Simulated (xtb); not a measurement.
isopropanol (C₃H₈O), SMILES CC(C)O. All values are semi-empirical tight-binding results from xtb (GFN2-xTB unless named), good for trends rather than for accurate numbers. Geometry: GFN2-xTB. One conformer was computed; it need not be the lowest.

```json
{
  "orbital_gap": "12.39 eV",
  "dipole_moment": "1.82 D",
  "zero_point_energy": "66.3 kcal/mol",
  "G − E(el) at 298.15 K (modified RRHO)": "49.0 kcal/mol",
  "static polarisability (D4 model)": "44.7 bohr³",
  "solvation energy, GFN2-xTB/ALPB(water)": "-4.1 kcal/mol",
  "solvation energy, GFN2-xTB/ALPB(acetone)": "-5.7 kcal/mol"
}
```

Computed IR lines (harmonic; lines under 4 % of the strongest left out, lines within 3 cm⁻¹ merged):
ν (cm⁻¹): 296 (vs), 397 (w), 968 (w), 980 (w), 1082 (m), 1155 (m), 1178 (s), 1248 (s), 1327 (m), 1353 (m), 1398 (w), 2820 (s), 3016 (m), 3038 (w), 3049 (s), 3056 (m) (against the strongest line: vs over 80 %, s over 45 %, m over 15 %, w over 4 %, vw less)
